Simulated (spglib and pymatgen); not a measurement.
Space group P4₂/mnm (No. 136); a = 9.801 Å, b = 9.801 Å, c = 8.781 Å, α = 90.00°, β = 90.00°, γ = 90.00°

```json
[
 {"atom": "Li", "site": "8j", "symmetry": "..m", "x": "0.1126", "y": "0.1126", "z": "0.3199"},
 {"atom": "Sr", "site": "4g", "symmetry": "m.2m", "x": "0.3497", "y": "0.3497", "z": "0.5000"},
 {"atom": "Sr", "site": "4f", "symmetry": "m.2m", "x": "0.2883", "y": "0.2883", "z": "0.0000"},
 {"atom": "Sr", "site": "4d", "symmetry": "-4..", "x": "0.0000", "y": "0.5000", "z": "0.2500"}
]
```

The cell is strained by -3 % along [111]; perpendicular directions and fractional coordinates are kept.

Question: What space group results, and how do the sites split?

Answer: Monoclinic, point group 2/m (order 4, from 16), Pearson symbol mS40. Sites in one of the equivalent settings:

Space group C2/m (No. 12); a = 13.5656 Å, b = 13.8611 Å, c = 8.7065 Å, α = γ = 90.00°, β = 91.58°

| atom | site | symmetry | x | y | z |
|---|---|---|---|---|---|
| Li | 4i | m | 0.1126 | 0.0000 | 0.3199 |
| Li | 8j | 1 | 0.0000 | 0.3874 | 0.1801 |
| Li | 4i | m | 0.1126 | 0.0000 | 0.6801 |
| Sr | 4g | 2 | 0.0000 | 0.1503 | 0.0000 |
| Sr | 4i | m | 0.1503 | 0.5000 | 0.5000 |
| Sr | 4i | m | 0.2883 | 0.0000 | 0.0000 |
| Sr | 4h | 2 | 0.5000 | 0.2883 | 0.5000 |
| Sr | 8j | 1 | 0.2500 | 0.2500 | 0.2500 |

Coordinates from mp-7507 of the Materials Project (computed, not measured). Analysis: spglib and pymatgen, 0.01 Å.
